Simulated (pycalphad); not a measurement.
Computed with pycalphad from the COST 507 light-alloy database (1999), at 1 atm. These are 1990s assessments: newer ones move some temperatures and phases. Amounts are mole fractions of atoms.

Problem. Give the equilibrium state of Sn-9.8Al (at.%) at 267 °C.

Solution. 
```
T = 540.00 K, P = 101325 Pa, N = 1 mol of atoms
G = -29191 J/mol, H = 13980 J/mol, S = 79.95 J/(mol K)  (SER reference)
chemical potentials (J/mol): Sn -30484, Al -17283
phase             fraction      x(Sn)      x(Al)
LIQUID              0.9309     0.9690     0.0310
FCC_A1              0.0691   8.07e-05     0.9999
```

Problem. Give the equilibrium state of Sn-9.8Al (at.%) at 207 °C.

Solution. bct (Sn), fraction 0.909, with 0.76 Al at.%; fcc, fraction 0.091, with >99.99 Al at.%.

FCC_A1 is fcc.
